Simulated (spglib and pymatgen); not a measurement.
Space group C2/m (No. 12); a = 6.139 Å, b = 6.294 Å, c = 18.636 Å, α = 90.00°, β = 90.15°, γ = 90.00°

```csv
atom,site,symmetry,x,y,z
Pr,4i,m,0.1368,0.0000,0.3878
Nd,4i,m,0.1396,0.5000,0.1111
Sb,8j,1,0.3727,0.2475,0.2487
Sb,4i,m,0.3678,0.0000,0.5616
Sb,4i,m,0.1335,0.0000,0.0619
```

### Question
Which lines does a powder of this crystal give with Co Kα radiation (λ = 1.79026 Å)?

### Answer
Simulated powder pattern, Co Kα, λ = 1.79026 Å (kinematic, ideal powder, no thermal factors, no anomalous dispersion; the 30 strongest lines at most, above 1 %, up to 2θ = 90°):

| 2θ (°) | I/Imax (%) | hkl |
|---|---|---|
| 28.87 | 17 | (-1 1 3) |
| 28.92 | 20 | (113) |
| 33.05 | 22 | (020) |
| 33.50 | 78 | (006) |
| 34.94 | 100 | (022) |
| 37.92 | 94 | (-2 0 3) |
| 38.00 | 92 | (203) |
| 40.15 | 82 | (024) |
| 41.29 | 32 | (-1 1 6) |
| 41.37 | 29 | (116) |
| 48.42 | 49 | (-2 2 1) |
| 48.44 | 51 | (221) |
| 56.39 | 17 | (-2 2 5) |
| 56.49 | 16 | (225) |
| 57.05 | 13 | (-1 1 9) |
| 57.14 | 14 | (119) |
| 62.94 | 10 | (1 1 10)+(209) |
| 63.70 | 15 | (-2 2 7) |
| 63.83 | 15 | (227) |
| 64.73 | 8.5 | (136) |
| 69.34 | 19 | (040) |
| 71.35 | 17 | (400) |
| 78.16 | 9.1 | (-3 1 9)+(2 2 10) |
| 78.40 | 8.4 | (319) |
| 79.24 | 14 | (046) |
| 81.86 | 21 | (-2 4 3) |
| 81.91 | 21 | (243) |
| 81.95 | 9.4 | (-4 2 2) |
| 85.10 | 9.2 | (-4 2 4) |
| 85.24 | 9.8 | (424) |

Structure: Materials Project mp-1219753, relaxed with DFT. Worked out with spglib and pymatgen to 0.01 Å.
